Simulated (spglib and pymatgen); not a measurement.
Simulated powder pattern, Co Kα, λ = 1.79026 Å (kinematic, ideal powder, no thermal factors, no anomalous dispersion; the 14 strongest lines at most, above 1 %, up to 2θ = 90°):

| 2θ (°) | I/Imax (%) |
|---|---|
| 17.70 | 30 |
| 21.85 | 67 |
| 28.06 | 75 |
| 29.88 | 80 |
| 35.84 | 82 |
| 36.00 | 76 |
| 37.32 | 47 |
| 41.45 | 68 |
| 47.34 | 100 |
| 47.46 | 94 |
| 58.56 | 30 |
| 67.12 | 31 |
| 73.80 | 23 |
| 81.16 | 31 |

Question: Pick the candidate that matches the pattern.
A) YbAlGa, P6₃/mmc (No. 194), a = b = 4.5559 Å, c = 7.1523 Å, α = β = 90.00°, γ = 120.00°
B) YbAlB4, Cmmm (No. 65), a = 7.3842 Å, b = 9.4466 Å, c = 3.4722 Å, α = β = γ = 90.00°
C) YbAlB4, Pbam (No. 55), a = 6.0032 Å, b = 11.6171 Å, c = 3.4759 Å, α = β = γ = 90.00°
D) YbBPt2, P6₂22 (No. 180), a = b = 5.4707 Å, c = 7.5523 Å, α = β = 90.00°, γ = 120.00°

Answer: B, YbAlB4, Cmmm (No. 65), a = 7.3842 Å, b = 9.4466 Å, c = 3.4722 Å, α = β = γ = 90.00°

Other candidates: YbAlB4, DFT-relaxed, Materials Project mp-1191244; YbBPt2, DFT-relaxed, Materials Project mp-1095422; YbAlGa, DFT-relaxed, Materials Project mp-1077295.

The structure is the DFT-relaxed one (GGA, GGA+U or r2SCAN) of Materials Project entry mp-1095659. By spglib and pymatgen, symprec 0.01 Å.
